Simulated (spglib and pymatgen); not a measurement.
**Li4NCl structure problem**

A powder of Li4NCl is trigonal.

Simulated powder pattern, Cu Kα, λ = 1.54184 Å (kinematic, ideal powder, no thermal factors, no anomalous dispersion; the 18 strongest lines at most, above 1 %, up to 2θ = 90°):

```tsv
2θ (°)	I/Imax (%)
13.57	19
27.33	45
28.83	17
29.92	100
33.95	33
36.72	26
43.35	17
47.11	25
50.40	38
55.32	13
56.40	6.5
58.28	22
59.72	9.7
63.96	5.0
71.45	6.0
79.00	13
81.86	7.3
85.61	4.7
```

Assign Miller indices and find the cell.

Centring R, a = 3.621 Å, b = 3.621 Å, c = 19.577 Å, α = 90.00°, β = 90.00°, γ = 120.00°. Lines: 13.57° (0003), 27.33° (0006), 28.83° (1 0 -1 1), 29.92° (0 1 -1 2), 33.95° (1 0 -1 4), 36.72° (0 1 -1 5), 43.35° (1 0 -1 7), 47.11° (0 1 -1 8), 50.40° (1 1 -2 0), 55.32° (1 0 -1 10), 56.40° (0 0 0 12), 58.28° (1 1 -2 6), 59.72° (2 0 -2 2), 63.96° (2 0 -2 5), 71.45° (2 0 -2 8), 79.00° (1 1 -2 12), 81.86° (1 2 -3 2), 85.61° (1 2 -3 5). The structure behind the pattern has space group R-3m, hexagonal axes (No. 166); the lines alone need not fix it.

Structure: Materials Project mp-29149, relaxed with DFT. By spglib and pymatgen, symprec 0.01 Å.
